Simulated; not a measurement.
Troubleshooting the program: a failed run on a (101) slab of Zr (cut from a parent of space group no. 194; 6 atoms in the cell). The aim is a self-consistent single point with DFT, LDA (PW92), plane waves, PAW files made with PBE.

Cell that was meant: a = 3.2392 Å, b = 6.1028 Å, c = 22.9867 Å, α = 90.00°, β = 90.00°, γ = 74.61°.

Part of the input:

Input for the program:
```yaml
  pseudopotentials: { paw: { folder: ./paw }, kind: paw }
scf:
  occupations: { method: cold, width: 0.2 }
  max_iter: 2
output:
  forces: true
  eigenvalues: true
```

Output (repeated stretches shortened):

```
SCF iter   1: F=—  HF=-24464.593097 eV  |F-HF|=—  |Δ(HF+E_count)|=         —  Δρ=3.39e-2  dr2=8.15e1  ethr=3.10e-3  ⟨swp⟩=10.3  Hψ=11937  notcnv=0
all-band conjugate gradients solve this SCF's bands
preconditioner: auto → LDOS
SCF iter   2: F=—  HF=-24468.472382 eV  |F-HF|=—  |Δ(HF+E_count)|=    3.88e0  S|Δr|=    0.00e0  Δρ=5.58e-2  dr2=2.87e2  ethr=3.10e-3  ⟨swp⟩=20.0  Hψ=17471  notcnv=0  recentre
Error: did not converge after 2 iterations: dr2 = 2.87e2 (threshold 1.00e-7), under the density mixer `msr1`, which `scf.mixing.algorithm: auto` chose by the deck's other keys (type `scf.mixing.algorithm: msr1` to keep it); raise `scf.max_iter`, which need not help a stalled SCF, or adjust the mixing (`scf.mixing`) or, under a smearing, its width (`scf.occupations.width`, in either direction: another width is another result) — the other mixer that `auto` picks from is left to try (`scf.mixing.algorithm: broyden`); it can need more iterations, either can converge an SCF that the other leaves open, and the two can end on different states; the input reference at [...]
```

Task: What caused this, and what should be changed?

Result: The fault is an iteration limit that is too low. The loop is cut before its threshold is met, so whatever is printed at the end is not self-consistent. To fix it, raise the limit, or leave it to the default. The run ended unconverged after 2 iterations.

The sound input it was made from differs as follows (other fixes are possible):
```diff
-  max_iter: 2
```

With that input, the run converged in 12 iterations: free energy E − TS (on the zero of these files) -24458.3170 eV; Fermi level (on the code's own zero) 2.11 eV; pressure averaged over the cell with its vacuum -4.15 GPa; largest force (vector length) 1.789 eV/Å (DFT, LDA (PW92), plane waves, PAW files made with PBE).

On the sound input: the starting cell comes from a database of computed structures (which also holds hypothetical and non-ambient phases and stackings), without a prior relaxation at this level. The slab is cut from that crystal, and its faces are unrelaxed. Its atoms were displaced at random. Forces in this geometry exceed 1 eV/Å.
